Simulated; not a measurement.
holmium atom (Ho), quartet (core potentials on Ho). Base run: B3LYP/def2-SV(P).

Geometry (Å):
```xyz
1

Ho     0.0000     0.0000     0.0000
```
Charge 0, spin multiplicity 4.
Orbitals are unrestricted.
All else is at the program's defaults.
Base energy -948.34813 Eh.

The base run was repeated with changes; each row names its change, and settings that it needs were set with it.

```json
[
 {"change": "base", "ΔE vs base (kcal/mol)": "0.000", "outcome": "converged"},
 {"change": "point_charge = charge:-1.0 position_ang:-2.728, 1.245, 0.0875", "ΔE vs base (kcal/mol)": "-32.76", "outcome": "converged"},
 {"change": "forces = on", "ΔE vs base (kcal/mol)": "0.000", "outcome": "converged"},
 {"change": "final_grid = 10, 20, 41", "ΔE vs base (kcal/mol)": "0.001", "outcome": "converged"},
 {"change": "final_grid = 14, 28, 59", "ΔE vs base (kcal/mol)": "0.001", "outcome": "converged"},
 {"change": "fitting.mean_field = def2-universal-JKFIT", "ΔE vs base (kcal/mol)": "0.007", "outcome": "converged"},
 {"change": "lower_state_search = light", "ΔE vs base (kcal/mol)": "0.000", "outcome": "converged"},
 {"change": "final_grid = 4, 8, 17", "ΔE vs base (kcal/mol)": "-0.098", "outcome": "converged"},
 {"change": "point_charge = charge:0.5 position_ang:2.2847, -1.9166, -0.3264", "ΔE vs base (kcal/mol)": "-7.70", "outcome": "converged"},
 {"change": "fitting.mean_field = cc-pVTZ-JKFIT", "ΔE vs base (kcal/mol)": "-", "outcome": "input refused"},
 {"change": "point_charge = charge:1.0 position_ang:-2.3345, -0.9719, -1.6142", "ΔE vs base (kcal/mol)": "-37.16", "outcome": "converged"}
]
```

- fitting.mean_field = cc-pVTZ-JKFIT: ended with `Error: cc-pvtz-jkfit.bse: the basis set cc-pVTZ-JKFIT has no functions for Ho`
